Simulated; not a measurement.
Species: Au$_{3}$, net charge 0, doublet state. The spin state was set by rule; other spins were not relaxed. SMILES: [Au]([Au])[Au]
Structure (B3LYP-D3(BJ)/def2-TZVP minimum search):
```
Au
Au 1 2.6006
Au 1 2.6006 2 129.49
```
Charge 0, spin multiplicity 2.

Parts of the frozen-core correlation energy in def2-SVP (hartree). Frozen orbitals: 12; correlated occupied orbitals by spin: 17 and 16; virtual: 67 and 68. UHF or UKS for open shells. Spin-orbit coupling is left out. In def2 rows, elements after Kr have scalar-relativistic effective core potentials.

| term | value |
|---|---|
| reference (HF) | -404.38502 |
| MP2 opposite-spin | -0.53006 |
| MP2 same-spin | -0.29917 |
| CCSD correlation | -0.77556 |
| (T) | -0.01920 |
| T1 diagnostic | 0.026 |
| largest doubles amplitude | 0.056 |
| <S^2> of the reference | 0.848 |
